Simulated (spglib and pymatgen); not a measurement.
# Tb₃GaCoS₇: a form to analyse

The cell below is in an arbitrary setting: basis, origin, orientation and order of atoms are not standard.

```cif
data_Co2Ga2S14Tb6
_chemical_formula_sum 'Co2 Ga2 S14 Tb6'
_space_group_name_H-M_alt 'P 1'
_space_group_IT_number 1
_cell_length_a 11.37703
_cell_length_b 16.60890
_cell_length_c 9.58915
_cell_angle_alpha 150.000
_cell_angle_beta 147.443
_cell_angle_gamma 43.119
loop_
_space_group_symop_operation_xyz
  'x, y, z'
loop_
_atom_site_label
_atom_site_type_symbol
_atom_site_fract_x
_atom_site_fract_y
_atom_site_fract_z
_atom_site_occupancy
Co1 Co 0.53785 0.90242 0.04455 1
Co2 Co 0.03785 0.90242 0.54455 1
Ga1 Ga 0.93841 0.23576 0.44511 1
Ga2 Ga 0.43841 0.56909 0.94511 1
S1 S 0.07112 0.56909 0.57782 1
S2 S 0.28040 0.77386 0.75321 1
S3 S 0.59508 0.47007 0.15085 1
S4 S 0.59508 0.81619 0.44790 1
S5 S 0.28040 0.12565 0.13889 1
S6 S 0.78040 0.67919 0.93531 1
S7 S 0.09508 0.38384 0.99697 1
S8 S 0.57112 0.23576 0.07782 1
S9 S 0.09508 0.33477 0.55271 1
S10 S 0.78040 0.03098 0.32099 1
S11 S 0.78040 0.99709 0.60500 1
S12 S 0.28040 0.80775 0.46920 1
S13 S 0.09508 0.98865 0.25566 1
S14 S 0.59508 0.42100 0.70659 1
Tb1 Tb 0.36567 0.52923 0.27972 1
Tb2 Tb 0.86567 0.27561 0.96502 1
Tb3 Tb 0.86567 0.68296 0.30664 1
Tb4 Tb 0.36567 0.05615 0.39929 1
Tb5 Tb 0.86567 0.74869 0.84545 1
Tb6 Tb 0.36567 0.12188 0.93810 1
```

Question: Determine the space group and list the independent atoms.

Answer: Hexagonal, point group 6, Pearson symbol hP24; the primitive cell holds 24 atoms. Sites, in one of the equivalent choices of origin:

Space group P6₃ (No. 173); a = b = 9.589 Å, c = 6.122 Å, α = β = 90.00°, γ = 120.00°

```
atom  site  symmetry       x       y       z
----  ----  --------  ------  ------  ------
Tb      6c         1  0.3732  0.2195  0.3208
Ga      2b       3..  0.3333  0.6667  0.3936
Co      2a       3..  0.0000  0.0000  0.4930
S       6c         1  0.0947  0.2232  0.2356
S       6c         1  0.5186  0.0862  0.0502
S       2b       3..  0.3333  0.6667  0.0263
```

Coordinates from mp-1192199 of the Materials Project (computed, not measured). (spglib and pymatgen; tolerance 0.01 Å.)
